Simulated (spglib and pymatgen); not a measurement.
Data:

```xyz
6
Lattice="-2.0153 2.0153 7.6941 2.0153 -2.0153 7.6941 2.0153 2.0153 -7.6941" Properties=species:S:1:pos:R:3 pbc="T T T"
Tb     0.0000     0.0000    10.3818
Tb     0.0000     0.0000     5.0064
Ti     0.0000     2.0153     0.0000
Ti     2.0153     0.0000     0.0000
Ge     0.0000     0.0000     1.8900
Ge     0.0000     0.0000    13.4983
```

Problem. Determine the space group and list the independent atoms.

Solution. Tetragonal, point group 4/mmm, Pearson symbol tI12; the primitive cell holds 6 atoms. Sites, in one of the equivalent choices of origin:

Space group I4/mmm (No. 139); a = 4.031 Å, b = 4.031 Å, c = 15.388 Å, α = 90.00°, β = 90.00°, γ = 90.00°

```json
[
 {"atom": "Tb", "site": "4e", "symmetry": "4mm", "x": "0.0000", "y": "0.0000", "z": "0.3253"},
 {"atom": "Ti", "site": "4c", "symmetry": "mmm.", "x": "0.0000", "y": "0.5000", "z": "0.0000"},
 {"atom": "Ge", "site": "4e", "symmetry": "4mm", "x": "0.0000", "y": "0.0000", "z": "0.1228"}
]
```

Structure: Materials Project mp-10078, relaxed with DFT. (spglib and pymatgen; tolerance 0.01 Å.)
